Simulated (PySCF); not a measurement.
Gas-phase reaction: AlHCl2 + 2 H → AlH3 + 2 Cl

Method: PySCF energies (xtb for GFN2) plus ideal-gas RRHO corrections (1 bar). † marks an energy on the PBE0/def2-TZVP geometry and frequencies; other levels use their own. MP2 freezes the core. Open shells (unrestricted): H (multiplicity 2), Cl (multiplicity 2, electronic degeneracy 6); the rest are closed-shell singlets. GFN2 has no spin-polarisation term. Spin-orbit splitting is ignored; it lowers the true energy and changes the entropy of Cl. AlHCl2, AlH3: computed as isolated molecules; such fragments, hydroxides, amides, oligomers or adducts are transient or little studied in the gas. MP2 isn't extrapolated to the basis-set limit; its ΔH°(298 K) is 313.5 kJ in def2-SVP and 341.6 kJ in def2-TZVPP. The harmonic model lacks anharmonicity and excited electronic states, which grow with temperature; levels with a mode under 35 cm⁻¹ are left out.

| level | ΔE electronic, kJ | ΔH°(298 K), kJ | ΔS°(298 K), J/K | ΔG°(2000 K), kJ |
|---|---|---|---|---|
| GFN2-xTB | 155 | 172 | 24 | 149 |
| M06-2X/def2-TZVP† | 298 | 318 | 26 | 294 |
| MP2/def2-TZVPP† | 322 | 342 | 26 | 318 |
| PBE/def2-SVP | 304 | 323 | 26 | 299 |
| PBE0/def2-TZVP | 292 | 311 | 26 | 287 |
ΔH° is lowest at GFN2-xTB and highest at MP2/def2-TZVPP†. No reference value is set beside these.
